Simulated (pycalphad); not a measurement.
Source of the numbers: pycalphad with the COST 507 light-alloy database (1999); pressure 1 atm. The database dates from 1999; later assessments differ in places, in temperatures and in the compounds included. The system is extrapolated from its subsystems; higher-order compounds may be missing. Amounts are mole fractions of atoms.

Problem. Give the equilibrium state of Al-6.71Cu-8.2Li-6.46Mg (at.%) at 450 K.

Solution. fcc, fraction 0.559, with <0.01 Cu, 0.87 Li, 0.98 Mg at.%; ALCULI_T2, fraction 0.241, with 11.0 Cu, 32.0 Li, no Mg at.%; SPHASE, fraction 0.135, with 25.0 Cu, no Li, 25.0 Mg at.%; TAU, fraction 0.065, with 10.6 Cu, no Li, 39.2 Mg at.%.

Problem. Give the equilibrium state of Al-6.71Cu-8.2Li-6.46Mg (at.%) at 750 K.

Solution. fcc, fraction 0.760, with 0.93 Cu, 6.0 Li, 5.4 Mg at.%; ALCULI_T1, fraction 0.147, with 25.0 Cu, 25.0 Li, no Mg at.%; SPHASE, fraction 0.093, with 25.0 Cu, no Li, 25.0 Mg at.%.

Database names, with the compositions (at.%) that they take in these runs: ALCULI_T1: Al 50 Cu 25 Li 25; SPHASE: Al 50 Cu 25 Mg 25; ALCULI_T2: Al 57 Li 32 Cu 11; TAU: Al 49-51 Mg 39 Cu 10. An entry "none" or "no" means that the model of the phase leaves that element out.
